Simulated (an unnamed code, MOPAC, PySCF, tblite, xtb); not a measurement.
Energy landscape of H2N, doublet: map of symmetric stretch and bend. Scanned: N-H bond length and H-N-H angle.

Levels: GFN2-xTB, 300 K electronic temperature (tblite); UHF/def2-SVP (PySCF); FCI/cc-pVDZ = unnamed code with full CI/cc-pVDZ, frozen core; UHF/cc-pVDZ (unnamed code); MP2/cc-pVDZ = MP2 on UHF/cc-pVDZ, frozen core (unnamed code); CCSD/cc-pVDZ = CCSD on UHF/cc-pVDZ, frozen core in the unnamed code; CCSD(T)/cc-pVDZ = CCSD(T) on UHF/cc-pVDZ, frozen core in the unnamed code; CASSCF(7,6)/cc-pVDZ (unnamed code); MRCISD+Q/cc-pVDZ = FIC MRCISD+Q on CASSCF(7,6)/cc-pVDZ, frozen core (unnamed code); NEVPT2/cc-pVDZ = SC NEVPT2 on CASSCF(7,6)/cc-pVDZ, frozen core (unnamed code); NEVPT4(SD)/cc-pVDZ = FIC NEVPT4(SD) on CASSCF(7,6)/cc-pVDZ, frozen core (unnamed code); CCSDT/cc-pVDZ = CCSDT on UHF/cc-pVDZ, frozen core run with the unnamed code; CCSDT(Q)/cc-pVDZ = CCSDT(Q) on UHF/cc-pVDZ, frozen core run with the unnamed code; UKS-CAM-B3LYP/cc-pVDZ = unrestricted CAM-B3LYP/cc-pVDZ (unnamed code); UKS-B3LYP/cc-pVDZ = unrestricted B3LYP/cc-pVDZ run with the unnamed code; UKS-PBE/cc-pVDZ = unrestricted PBE/cc-pVDZ in the unnamed code; PM7, unrestricted, heats of formation (MOPAC); PM3, unrestricted, heats of formation (MOPAC); GFN1-xTB (xtb); UKS-B3LYP/6-31G* = unrestricted B3LYP/6-31G*, spherical d (PySCF 2.14.0); UHF/STO-3G = PySCF 2.14.0 with unrestricted Hartree-Fock/STO-3G; UMP2/6-31G* = unrestricted MP2 (frozen core)/6-31G*, spherical d (PySCF); UHF/6-31G* = unrestricted Hartree-Fock/6-31G*, spherical d run with PySCF.

Energies in kJ/mol at chosen points (x: N-H bond length (Å); y: H-N-H angle (°)), relative to x = 1.03, y = 100.16:

| method | (1.19, 131.92) | (1.39, 108.47) | (1.03, 119.86) | (1.03, 100.16) | (1.07, 168.34) | (1.29, 161.72) | (0.88, 141.77) |
|---|---|---|---|---|---|---|---|
| GFN2-xTB | 108.7 | 233.6 | 1.3 | 0.0 | 90.7 | 270.6 | 101.2 |
| UHF | 155.8 | 302.2 | 16.9 | 0.0 | 170.1 | 381.4 | 161.8 |
| FCI/cc-pVDZ | 130.8 | 231.6 | 21.5 | 0.0 | 174.4 | 346.9 | 192.8 |
| UHF/cc-pVDZ | 156.0 | 293.4 | 18.7 | 0.0 | 178.3 | 382.5 | 167.6 |
| MP2/cc-pVDZ | 140.6 | 292.1 | 20.9 | 0.0 | 172.7 | 378.8 | 185.2 |
| CCSD/cc-pVDZ | 133.4 | 241.1 | 21.2 | 0.0 | 174.2 | 352.8 | 190.6 |
| CCSD(T)/cc-pVDZ | 131.5 | 234.7 | 21.5 | 0.0 | 174.6 | 349.6 | 192.4 |
| CASSCF(7,6)/cc-pVDZ | 124.2 | 210.8 | 22.7 | 0.0 | 187.3 | 338.3 | 201.4 |
| MRCISD+Q/cc-pVDZ | 131.5 | 232.1 | 21.7 | 0.0 | 175.2 | 348.6 | 192.7 |
| NEVPT2/cc-pVDZ | 129.4 | 226.8 | 22.3 | 0.0 | 176.4 | 346.4 | 197.2 |
| NEVPT4(SD)/cc-pVDZ | 131.1 | 231.1 | 21.9 | 0.0 | 175.6 | 348.2 | 193.6 |
| CCSDT/cc-pVDZ | 131.1 | 232.4 | 21.5 | 0.0 | 174.6 | 347.6 | 192.7 |
| CCSDT(Q)/cc-pVDZ | 130.8 | 231.7 | 21.5 | 0.0 | 174.4 | 347.0 | 192.8 |
| UKS-CAM-B3LYP/cc-pVDZ | 131.0 | 248.4 | 19.2 | 0.0 | 156.8 | 341.3 | 178.3 |
| UKS-B3LYP/cc-pVDZ | 128.8 | 236.8 | 20.3 | 0.0 | 159.6 | 337.7 | 181.1 |
| UKS-PBE/cc-pVDZ | 119.9 | 215.5 | 21.1 | 0.0 | 155.2 | 322.9 | 190.0 |
| PM7 | 118.0 | 276.4 | 3.9 | 0.0 | 132.1 | 303.4 | 59.7 |
| PM3 | 145.1 | 311.7 | 2.5 | 0.0 | 138.9 | 325.8 | 80.3 |
| GFN1-xTB | 118.1 | 266.3 | 5.7 | 0.0 | 115.5 | 304.8 | 125.5 |
| UKS-B3LYP/6-31G* | 134.0 | 244.0 | 18.6 | 0.0 | 165.4 | 348.1 | 173.9 |
| UHF/STO-3G | 166.4 | 289.2 | 33.8 | 0.0 | 258.1 | 432.9 | 276.7 |
| UMP2/6-31G* | 140.8 | 293.5 | 16.9 | 0.0 | 171.6 | 380.1 | 172.3 |
| UHF/6-31G* | 160.8 | 297.9 | 16.7 | 0.0 | 182.8 | 389.0 | 157.7 |
